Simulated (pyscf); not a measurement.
One four-centre exchange on the singlet surface with elements of a group swapped. ωB97M-D3(BJ)/def2-TZVP, kJ/mol, from the separated reactants. Optimised with ωB97X-D3(BJ)/def2-SVP in PySCF.

```json
[
 {"step": "CH₄ + H₃C–Al(CH₃)–Cl → H₃C–Al(CH₃)–CH₃ + HCl", "barrier": "184.9", "reaction energy": "+186.4", "imaginary mode (i cm⁻¹)": "595"},
 {"step": "CH₄ + H₃C–In(CH₃)–Cl → H₃C–In(CH₃)–CH₃ + HCl", "barrier": "…", "reaction energy": "…", "imaginary mode (i cm⁻¹)": "780"}
]
```

Problem. What belongs in the gaps?

Solution. 
- CH₄ + H₃C–In(CH₃)–Cl → H₃C–In(CH₃)–CH₃ + HCl, barrier: 191.2
- CH₄ + H₃C–In(CH₃)–Cl → H₃C–In(CH₃)–CH₃ + HCl, reaction energy: +175.6

Row 1: On the product side the descent ends in an adduct with a Al–Cl contact, 33.5 kJ/mol under the separated species and 23.0 kJ/mol under the saddle at ωB97X-D3(BJ)/def2-TZVP. Row 2: On the reactant side the descent ends in a complex, 17.7 kJ/mol under the separated species and 205.1 kJ/mol under the saddle at ωB97X-D3(BJ)/def2-TZVP. On the product side the descent ends in an adduct with a Cl–In contact, 29.0 kJ/mol under the separated species and 31.7 kJ/mol under the saddle at ωB97X-D3(BJ)/def2-TZVP. Each row is the saddle that its search found. Elements past Kr carry the def2 core potentials, without spin-orbit coupling.
